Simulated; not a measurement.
Band structure of La3PbC (P1, 5 atoms in the cell).

```xyz
5
Lattice="5.2392 0.0000 0.0000 0.0000 5.2392 0.0000 0.0000 0.0000 5.2392" Properties=species:S:1:pos:R:3 pbc="T T T"
La     2.6159    -0.0086     2.5710
La    -0.0695     2.6560     2.6455
La     2.6523     2.6371     0.0110
Pb     0.0396     0.0058     0.0102
C      2.6204     2.5685     2.6211
```

Level of theory: LDA (PW92), PAW files made with PBE (plane waves).

Settings: basis.ecutwfc = 420 eV; kpoints.mp_grid.grid = 3 3 3; hamiltonian.xc = lda; hamiltonian.pseudopotentials = {kind: paw} (an earlier, softer set of the program's PAW files); scf.occupations.method = fermi_dirac; scf.occupations.width = 0.136 eV; kpoints.band_path.npoints = 8.

The starting cell comes from a database of computed structures (which also holds hypothetical and non-ambient phases and stackings), without a prior relaxation at this level. Its atoms were displaced at random from the sites of space group no. 221. Spin-orbit coupling is off.

Levels in eV from the Fermi level, bands 23 to 30:
```
point     23     24     25     26     27     28    29    30
-----  -----  -----  -----  -----  -----  -----  ----  ----
Γ      -0.76  -0.71  -0.17  -0.13  -0.11  -0.01  0.01  0.02
X      -1.24  -0.60  -0.58  -0.37   0.46   1.09  1.18  1.32
M      -1.79  -1.78  -1.03   1.02   1.03   1.09  1.11  1.40
R      -0.65  -0.65  -0.65   0.96   0.98   0.98  1.31  1.33
```

Bands cross the Fermi level along this path, so the cell is metallic at this level.

Keys are those of the program.
